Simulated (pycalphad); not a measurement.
# Phase fractions of Cu-34.5Al (at.%)

Computed with pycalphad from the COST 507 light-alloy database (1999), at 1 atm. The database dates from 1999; later assessments differ in places, in temperatures and in the compounds included. Amounts are mole fractions of atoms. Diffusion is slow at the low end, where real alloys seldom reach equilibrium.

| T (°C) | liquid | GAMMA_H | bcc | GAMMA_D83 | ALCU_DELTA |
|---|---|---|---|---|---|
| 1027 | 1.000 | - | - | - | - |
| 952 | - | 0.525 | 0.475 | - | - |
| 877 | - | 0.885 | - | 0.115 | - |
| 802 | - | - | - | 1.000 | - |
| 352 | - | - | - | 1.000 | - |
| 277 | - | - | - | 0.981 | 0.019 |

Database names, with the compositions (at.%) that they take in these runs: GAMMA_H: Cu 66 Al 33; GAMMA_D83: Cu 65 Al 34; ALCU_DELTA: Cu 60 Al 40.
